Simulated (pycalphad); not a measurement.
All values are pycalphad results on the COST 507 light-alloy database (1999) (1 atm), not direct measurements. These are 1990s assessments: newer ones move some temperatures and phases. Phase fractions are per mole of atoms. Kinetics are ignored, which matters at the lower temperatures.

**Question.** Give the equilibrium state of Zn-13.35Cu (at.%) at 850 K.

**Answer.** liquid, fraction 0.625, with 9.7 Cu at.%; hcp, fraction 0.375, with 19.5 Cu at.%.

**Question.** Give the equilibrium state of Zn-13.35Cu (at.%) at 370 K.

**Answer.** hcp, fraction 0.893, with 14.9 Cu at.%; hcp (Zn), fraction 0.107, with 0.23 Cu at.%.

In Cu-Zn the hcp model also describes the ε phase near CuZn₄.
